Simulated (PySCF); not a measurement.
Gas-phase reaction: 2 AlCl3.NH3 = AlCl + AlH + 2 N + 5 HCl

Method: PySCF energies (xtb for GFN2) plus ideal-gas RRHO corrections (1 bar). † marks an energy on the PBE0/def2-TZVP geometry and frequencies; other levels use their own. MP2 freezes the core. 6-31G* has spherical d functions here. Open shells (unrestricted): N (multiplicity 4); the rest are closed-shell singlets. GFN2 has no spin-polarisation term. Adducts (AlCl3.NH3) have no counterpoise correction, and HF, PBE, BLYP, B3LYP and PBE0 lack dispersion. MP2 isn't extrapolated to the basis-set limit; its ΔH°(298 K) is 2231.4 kJ in def2-SVP and 2292.3 kJ in def2-TZVPP. The harmonic model lacks anharmonicity and excited electronic states, which grow with temperature; levels with a mode under 35 cm⁻¹ are left out. Soft modes under 120 cm⁻¹ make the harmonic entropy rough for AlCl3.NH3.

```
level               ΔE electronic, kJ  ΔH°(298 K), kJ  ΔS°(298 K), J/K  ΔG°(1800 K), kJ
------------------  -----------------  --------------  ---------------  ---------------
GFN2-xTB                         3127            3025              886             1457
HF/6-31G*                        1827            1714              920               65
M06-2X/def2-TZVP†                2389            2286              912              658
MP2/def2-SVP†                    2335            2231              912              604
MP2/def2-TZVPP†                  2396            2292              912              665
PBE/def2-TZVP†                   2371            2267              912              639
PBE0/def2-QZVP†                  2361            2257              912              630
PBE0/def2-SVP†                   2415            2312              912              684
PBE0/def2-TZVP                   2363            2259              912              631
LDA/def2-TZVP†                   2661            2558              912              930
ωB97X-V/def2-TZVP†               2403            2300              912              672
```
ΔH° is lowest at HF/6-31G* and highest at GFN2-xTB. No reference value is set beside these.
